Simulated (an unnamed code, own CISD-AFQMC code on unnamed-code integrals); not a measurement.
H2Si2, SMILES `[Si]=[SiH2]` (excited triplet) (charge 0, multiplicity 3). This triplet is an excited state, 0.44 eV above the relaxed singlet at the level composite: frozen-core CCSD(T) with HF/cc-pVQZ and the correlation energy extrapolated as X^-3 from cc-pVTZ and cc-pVQZ, plus phaseless AFQMC minus CCSD(T) in cc-pVTZ // B3LYP-D3(BJ)/def2-TZVP (unnamed code).

Cartesian coordinates (Å):
SMILES: [Si]=[SiH2]
```xyz
4

Si     2.1614    -0.0532     0.0115
Si    -0.1217     0.0030    -0.0006
H     -1.0490    -1.1646    -0.0053
H     -0.9906     1.2148    -0.0056
```
Charge 0, spin multiplicity 3.

Frozen-core energies in cc-pVDZ from the unnamed code at a geometry from B3LYP-D3(BJ)/def2-TZVP; the HF reference has <S^2> = 2.03 and the T1 diagnostic is 0.021.

```tsv
level	energy (Ha)
HF	-578.93268
MP2	-579.08089
CCSD	-579.12023
```

Task: Estimate the energies of CCSD(T), CCSDT, phaseless AFQMC, CISD trial (own CISD-AFQMC code on the unnamed code integrals; ±0.23 mHa) and CCSDT(Q), and give each level's difference from CCSDT(Q).

Result: 
| level | energy (Ha) | difference from CCSDT(Q) (mHa) |
|---|---|---|
| MP2 | -579.08089 | 47.46 |
| CCSD | -579.12023 | 8.12 |
| CCSD(T) | -579.12648 | 1.87 |
| CCSDT | -579.12798 | 0.37 |
| phaseless AFQMC, CISD trial (own CISD-AFQMC code on the unnamed code integrals; ±0.23 mHa) | -579.12781 | 0.54 |
| CCSDT(Q) | -579.12835 | 0.00 |
